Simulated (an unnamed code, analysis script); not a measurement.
## FeBO3: magnetic anisotropy by several levels: cost of one run

unnamed code; unnamed-code DFT on spinors with self-consistent spin-orbit coupling, moments typed along an axis; PBEsol, PAW set soft_1; PAW set soft_1. The cell holds 10 atoms.

The input, input.yaml:

```yaml
crystal:
  lattice:
    - [2.313, 1.3354111726, 4.831]
    - [-2.313, 1.3354111726, 4.831]
    - [0.0, -2.6708223453, 4.831]
  atoms:
    - { symbol: Fe, position: [0.0, 0.0, 0.0], spin: 3.65, spin_axis: [0.0, 0.0, 1.0] }
    - { symbol: Fe, position: [0.5, 0.5, 0.5], spin: 3.65, spin_axis: [0.0, 0.0, -1.0] }
    - { symbol: B, position: [0.25, 0.25, 0.25] }
    - { symbol: B, position: [0.75, 0.75, 0.75] }
    - { symbol: O, position: [0.5481, 0.9519, 0.25] }
    - { symbol: O, position: [0.25, 0.5481, 0.9519] }
    - { symbol: O, position: [0.9519, 0.25, 0.5481] }
    - { symbol: O, position: [0.4519, 0.0481, 0.75] }
    - { symbol: O, position: [0.75, 0.4519, 0.0481] }
    - { symbol: O, position: [0.0481, 0.75, 0.4519] }
kpoints:
  mp_grid: { grid: [5, 5, 5] }
hamiltonian:
  xc: pbesol
  pseudopotentials: { kind: paw_fr, paw: { folder: soft_1 }, xc_functional: pbe }
scf:
  occupations: { method: fermi_dirac, width: 0.05 }
  max_iter: 120
  convergence: { dr2_threshold: 1.0e-08 }
  lower_state_search: "off"
basis:
  ecutwfc: 420.0
magnetization:
  noncollinear: true
  spin_orbit: true
output:
  hubbard: { sites: [{ species: Fe, l: d }] }
```

On the command line:

```console
$ dft run input.yaml --threads 1 --pin off --max-ram 2560MiB --backend cpu --events-out ev --progress --plain --runs-dir out
```

For reference, a run of the same kind (10 atoms, 10 k-points, 94 bands, 1,751 plane waves and two-component spinors; 21 SCF cycles) took 72 s and 0.69 GiB on the same hardware.

**Question.** How long does this run take on 1 thread of Intel Xeon at 2.70GHz, shared host, and how much memory does it need?

A cutoff of 420 eV is a sphere of radius 10.5 Å⁻¹, so a cell of 90 Å³ holds about V·G³/6π² = 1,750 plane waves. Symmetry cuts the 5×5×5 mesh from 125 to 19 points. The run has 19 k-points, 94 bands, 1,751 plane waves and two-component spinors. Taking the work of a cycle as k-points × spins × bands × plane waves, that is 1.9 times the reference, or 2.3 min at the reference's 21 cycles. The run needed as many. One copy of the wavefunctions takes 0.093 GiB at 16 bytes a coefficient, against 0.049 GiB in the reference; grids, projectors and work arrays come on top. Measured: about 2.1 min, with a peak of 0.77 GiB. The estimate holds within 25 %.

[Logs and program files are shortened in this print: banners, set-up blocks, solver, clock and traceback lines can be left out without a mark of their own.]

[Logs are printed without paths, hosts, clocks, repeated set-up lines and the standing remarks that a program may print on its own settings, such as how far it seeks lower states.]

[Hosts, paths, dates, database ids (printed as entryN), source tags and the programs' standing remarks are cut or masked in the printed files.]
